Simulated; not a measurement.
Functionals side by side, with their cost (level): CaSnF4 (P1, 6 atoms in the cell)

```
CELL_PARAMETERS angstrom
      4.00455     0.00000     0.00000
      0.00000     4.00455     0.00000
      0.00000     0.00000     5.78047
ATOMIC_POSITIONS crystal
  Ca 0.00189 0.00410 0.49764
  Sn 0.49573 0.51161 0.00358
  F  0.49776 0.99854 0.26333
  F  0.50398 0.99667 0.73592
  F  0.00573 0.49346 0.26448
  F  0.99491 0.49562 0.73505
```

Program: an electronic-structure code, default PAW files made with PBE; each row names its functional.

Base settings: basis.ecutwfc = 420 eV; kpoints.mp_grid.grid = 4 4 2; hamiltonian.xc = hse06; hamiltonian.pseudopotentials = {kind: paw} (the program's default PAW files); scf.occupations.method = fixed.

Differences are taken from HSE06, a reference of convenience: it is no measurement, and no ranking of the functionals follows.

Core times come from one kind of shared machine and are given to one figure; runs under 30 s give none.

The starting cell comes from a database of computed structures (which also holds hypothetical and non-ambient phases and stackings), without a prior relaxation at this level. Its atoms were displaced at random from the sites of space group no. 123. The program's pressure includes its estimate of the finite-basis (Pulay) stress.

```tsv
level	gap on the mesh less reference (eV)	pressure less reference (GPa)	core time / reference (rough)
PBEsol	-1.236	-1.90	–
PBE0	0.731	-0.14	1
HSE06	0.000	0.00	1
```

PBEsol ran in under 30 s, against roughly 100 s for HSE06.

Keys are those of the program.
